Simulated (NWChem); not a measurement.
Isomers of C2H5NOSi, each optimised at B3LYP/6-31G* with NWChem, gas phase unless a solvent is named. Flexible species stand in one conformer each, which need not be the lowest. Pople sets run with spherical d functions. Relative energies count from the lowest isomer at each level and are electronic, without zero-point energy, on those geometries.

A: C1=N[SiH2]CO1
B: O=C/C=N/[SiH3]
C: O=C/N=C/[SiH3]
D: N#CC[SiH2]O

```csv
quantity,A,B,C,D
"relative energy, B3LYP/6-31G* (kcal/mol)",16.9,31.9,42.0,0.0
"relative energy, LDA (Slater exchange, VWN5)/def2-TZVP (kcal/mol)",11.8,38.9,48.0,0.0
"dipole (D), B3LYP/6-31G*",1.95,2.02,3.84,4.46
```
